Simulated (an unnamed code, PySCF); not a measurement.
Breaking a bond: SMILES [SeH2]. The Se1–H3 bond (Se1 also carries H; H3 carries nothing else) is varied alone, starting from the PBE0/def2-TZVP optimised geometry.

- RKS-PBE = restricted PBE/cc-pVTZ run with the unnamed code
- UKS-PBE = unrestricted PBE/cc-pVTZ in the unnamed code
- UKS-CAM-B3LYP = PySCF with unrestricted CAM-B3LYP/cc-pVTZ
- MRCISD+Q = FIC MRCISD+Q on CASSCF(8,6)/cc-pVTZ, cores with 3d frozen run with the unnamed code

Energies relative to the lowest point of each curve near equilibrium, in kJ/mol; the last columns give the difference from MRCISD+Q:

```json
[
 {"R / Å": "1.17", "RKS-PBE": "163.9", "UKS-PBE": "163.9", "UKS-CAM-B3LYP": "154.8", "MRCISD+Q": "159.6", "RKS-PBE − MRCISD+Q": "4.3", "UKS-PBE − MRCISD+Q": "4.3", "UKS-CAM-B3LYP − MRCISD+Q": "-4.8"},
 {"R / Å": "1.26", "RKS-PBE": "69.7", "UKS-PBE": "69.7", "UKS-CAM-B3LYP": "63.1", "MRCISD+Q": "65.7", "RKS-PBE − MRCISD+Q": "3.9", "UKS-PBE − MRCISD+Q": "3.9", "UKS-CAM-B3LYP − MRCISD+Q": "-2.7"},
 {"R / Å": "1.33", "RKS-PBE": "28.5", "UKS-PBE": "28.5", "UKS-CAM-B3LYP": "24.0", "MRCISD+Q": "25.6", "RKS-PBE − MRCISD+Q": "2.9", "UKS-PBE − MRCISD+Q": "2.9", "UKS-CAM-B3LYP − MRCISD+Q": "-1.5"},
 {"R / Å": "1.39", "RKS-PBE": "9.2", "UKS-PBE": "9.2", "UKS-CAM-B3LYP": "6.6", "MRCISD+Q": "7.4", "RKS-PBE − MRCISD+Q": "1.8", "UKS-PBE − MRCISD+Q": "1.8", "UKS-CAM-B3LYP − MRCISD+Q": "-0.8"},
 {"R / Å": "1.41", "RKS-PBE": "5.3", "UKS-PBE": "5.3", "UKS-CAM-B3LYP": "3.4", "MRCISD+Q": "4.0", "RKS-PBE − MRCISD+Q": "1.4", "UKS-PBE − MRCISD+Q": "1.4", "UKS-CAM-B3LYP − MRCISD+Q": "-0.6"},
 {"R / Å": "1.47", "RKS-PBE": "0.0", "UKS-PBE": "0.0", "UKS-CAM-B3LYP": "0.0", "MRCISD+Q": "0.0", "RKS-PBE − MRCISD+Q": "0.0", "UKS-PBE − MRCISD+Q": "0.0", "UKS-CAM-B3LYP − MRCISD+Q": "0.0"},
 {"R / Å": "1.52", "RKS-PBE": "1.4", "UKS-PBE": "1.4", "UKS-CAM-B3LYP": "3.1", "MRCISD+Q": "2.6", "RKS-PBE − MRCISD+Q": "-1.2", "UKS-PBE − MRCISD+Q": "-1.2", "UKS-CAM-B3LYP − MRCISD+Q": "0.5"},
 {"R / Å": "1.58", "RKS-PBE": "8.4", "UKS-PBE": "8.4", "UKS-CAM-B3LYP": "12.1", "MRCISD+Q": "11.0", "RKS-PBE − MRCISD+Q": "-2.6", "UKS-PBE − MRCISD+Q": "-2.6", "UKS-CAM-B3LYP − MRCISD+Q": "1.1"},
 {"R / Å": "1.62", "RKS-PBE": "15.5", "UKS-PBE": "15.5", "UKS-CAM-B3LYP": "20.7", "MRCISD+Q": "19.0", "RKS-PBE − MRCISD+Q": "-3.5", "UKS-PBE − MRCISD+Q": "-3.5", "UKS-CAM-B3LYP − MRCISD+Q": "1.6"},
 {"R / Å": "1.68", "RKS-PBE": "29.1", "UKS-PBE": "29.1", "UKS-CAM-B3LYP": "36.3", "MRCISD+Q": "33.8", "RKS-PBE − MRCISD+Q": "-4.7", "UKS-PBE − MRCISD+Q": "-4.7", "UKS-CAM-B3LYP − MRCISD+Q": "2.5"},
 {"R / Å": "1.85", "RKS-PBE": "78.5", "UKS-PBE": "78.5", "UKS-CAM-B3LYP": "92.1", "MRCISD+Q": "85.7", "RKS-PBE − MRCISD+Q": "-7.2", "UKS-PBE − MRCISD+Q": "-7.2", "UKS-CAM-B3LYP − MRCISD+Q": "6.4"},
 {"R / Å": "1.99", "RKS-PBE": "124.2", "UKS-PBE": "124.2", "UKS-CAM-B3LYP": "143.2", "MRCISD+Q": "131.7", "RKS-PBE − MRCISD+Q": "-7.5", "UKS-PBE − MRCISD+Q": "-7.5", "UKS-CAM-B3LYP − MRCISD+Q": "11.5"},
 {"R / Å": "2.19", "RKS-PBE": "188.5", "UKS-PBE": "188.5", "UKS-CAM-B3LYP": "215.5", "MRCISD+Q": "192.7", "RKS-PBE − MRCISD+Q": "-4.2", "UKS-PBE − MRCISD+Q": "-4.2", "UKS-CAM-B3LYP − MRCISD+Q": "22.8"},
 {"R / Å": "2.44", "RKS-PBE": "260.2", "UKS-PBE": "260.2", "UKS-CAM-B3LYP": "279.6", "MRCISD+Q": "253.4", "RKS-PBE − MRCISD+Q": "6.8", "UKS-PBE − MRCISD+Q": "6.8", "UKS-CAM-B3LYP − MRCISD+Q": "26.2"},
 {"R / Å": "2.63", "RKS-PBE": "306.2", "UKS-PBE": "298.4", "UKS-CAM-B3LYP": "307.3", "MRCISD+Q": "286.3", "RKS-PBE − MRCISD+Q": "19.8", "UKS-PBE − MRCISD+Q": "12.1", "UKS-CAM-B3LYP − MRCISD+Q": "21.0"},
 {"R / Å": "2.92", "RKS-PBE": "362.4", "UKS-PBE": "327.7", "UKS-CAM-B3LYP": "330.1", "MRCISD+Q": "317.8", "RKS-PBE − MRCISD+Q": "44.6", "UKS-PBE − MRCISD+Q": "9.9", "UKS-CAM-B3LYP − MRCISD+Q": "12.3"},
 {"R / Å": "3.28", "RKS-PBE": "412.1", "UKS-PBE": "342.3", "UKS-CAM-B3LYP": "342.4", "MRCISD+Q": "336.1", "RKS-PBE − MRCISD+Q": "76.0", "UKS-PBE − MRCISD+Q": "6.2", "UKS-CAM-B3LYP − MRCISD+Q": "6.3"},
 {"R / Å": "3.58", "RKS-PBE": "440.5", "UKS-PBE": "347.3", "UKS-CAM-B3LYP": "346.8", "MRCISD+Q": "342.4", "RKS-PBE − MRCISD+Q": "98.1", "UKS-PBE − MRCISD+Q": "4.9", "UKS-CAM-B3LYP − MRCISD+Q": "4.5"},
 {"R / Å": "3.97", "RKS-PBE": "464.8", "UKS-PBE": "350.1", "UKS-CAM-B3LYP": "349.3", "MRCISD+Q": "345.5", "RKS-PBE − MRCISD+Q": "119.3", "UKS-PBE − MRCISD+Q": "4.5", "UKS-CAM-B3LYP − MRCISD+Q": "3.8"},
 {"R / Å": "4.47", "RKS-PBE": "482.7", "UKS-PBE": "351.3", "UKS-CAM-B3LYP": "350.5", "MRCISD+Q": "346.7", "RKS-PBE − MRCISD+Q": "136.0", "UKS-PBE − MRCISD+Q": "4.5", "UKS-CAM-B3LYP − MRCISD+Q": "3.7"},
 {"R / Å": "5.17", "RKS-PBE": "494.4", "UKS-PBE": "351.7", "UKS-CAM-B3LYP": "350.9", "MRCISD+Q": "347.1", "RKS-PBE − MRCISD+Q": "147.3", "UKS-PBE − MRCISD+Q": "4.6", "UKS-CAM-B3LYP − MRCISD+Q": "3.8"}
]
```

RKS-PBE is furthest from MRCISD+Q at 5.17 (147.3 kJ/mol, above); its mean absolute difference over the points is 33.0 kJ/mol.

UKS-PBE is furthest from MRCISD+Q at 2.63 (12.1 kJ/mol, above); its mean absolute difference over the points is 4.7 kJ/mol.

UKS-CAM-B3LYP is furthest from MRCISD+Q at 2.44 (26.2 kJ/mol, above); its mean absolute difference over the points is 6.6 kJ/mol.

The restricted form behind RKS-PBE keeps the bonding electrons paired and can't separate into open-shell fragments. The unrestricted determinant behind UKS-PBE is spin-contaminated at 2.63 to 5.17 Å (<S²> up to 1.0, against 0.00 for a pure singlet). The unrestricted determinant behind UKS-CAM-B3LYP is spin-contaminated at 2.19 to 5.17 Å (<S²> up to 1.0, against 0.00 for a pure singlet).
